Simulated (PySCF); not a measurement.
Mean harmonic wavenumber (cm⁻¹) of eight compounds of closed-shell metals: PBE-D3(BJ) beside B3LYP-D3(BJ), computed with PySCF for isolated molecules in the bases named; differences from unrounded values. The eight are the first of their class met in an unordered collection, after screening for sound electronic states; none was chosen by its value. Each level has its own optimised geometry.

| molecule | basis | B3LYP-D3(BJ) | PBE-D3(BJ) | difference |
|---|---|---|---|---|
| AlFH₄O₂SSi, SMILES F[SiH2][S][Al]([OH])[OH] | def2-SVP | 917 | 891 | -27 |
| Al(AsH2)(F)(Me) (CH5AlAsF), SMILES [Al]([CH3])([F])[AsH2] | def2-SVP | 1115 | 1087 | -28 |
| C₂H₅AlClF, SMILES C[CH2][Al]([F])[Cl] | def2-SVP | 1254 | 1223 | -31 |
| C2H4FGa, SMILES C=[CH][GaH][F] | def2-SVP | 1228 | 1194 | -34 |
| Al(Me)2(NH2) (C2H8AlN), SMILES [CH3][Al]([NH2])[CH3] | def2-SVP | 1405 | 1373 | -32 |
| Zn(Br)(Me) (CH₃BrZn), SMILES [CH3][Zn][Br] | def2-SVP | 1319 | 1291 | -28 |
| Ga(Cl)2(OH)(NH3) (Cl2GaH4NO), SMILES N.[OH][Ga]([Cl])[Cl] (of its parts, which are bonded in the computed structure), neutral, multiplicity 1 | def2-SVP | 1140 | 1111 | -29 |
| Al(H)3(OMe2) (C2H9AlO), SMILES COC.[AlH3] (of its parts, which are bonded in the computed structure), neutral, multiplicity 1 | def2-SVP | 1361 | 1321 | -40 |

PBE-D3(BJ) lies below B3LYP-D3(BJ) in 8 and above it in 0 of the eight; the mean signed difference is -31 and the largest -40 cm⁻¹.
